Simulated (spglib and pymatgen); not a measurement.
Simulated powder pattern, Cu Kα, λ = 1.54184 Å (kinematic, ideal powder, no thermal factors, no anomalous dispersion; the 14 strongest lines at most, above 1 %, up to 2θ = 90°):

```tsv
2θ (°)	I/Imax (%)
16.09	9.7
24.12	100
28.06	64
37.33	53
39.79	27
47.34	30
49.39	20
49.65	13
57.77	23
58.00	15
63.29	14
63.73	14
72.64	9.8
78.02	8.6
```

Task: To which candidate does the pattern belong?
(A) CsHgF3, Pm-3m (No. 221), a = b = c = 4.5954 Å, α = β = γ = 90.00°
(B) HfMnF6, Fm-3m (No. 225), a = b = c = 8.1784 Å, α = β = γ = 90.00°
(C) CsSrF3, Pm-3m (No. 221), a = b = c = 4.7633 Å, α = β = γ = 90.00°
(D) Cs2HfF6, P-3m1 (No. 164), a = b = 6.3607 Å, c = 4.9703 Å, α = β = 90.00°, γ = 120.00°

Result: D, Cs2HfF6, P-3m1 (No. 164), a = b = 6.3607 Å, c = 4.9703 Å, α = β = 90.00°, γ = 120.00°

Other candidates: CsHgF3, DFT-relaxed, Materials Project mp-561947; HfMnF6, DFT-relaxed, Materials Project mp-1205992; CsSrF3, DFT-relaxed, Materials Project mp-8397.

Coordinates from mp-13948 of the Materials Project (computed, not measured). Analysis: spglib and pymatgen, 0.01 Å.
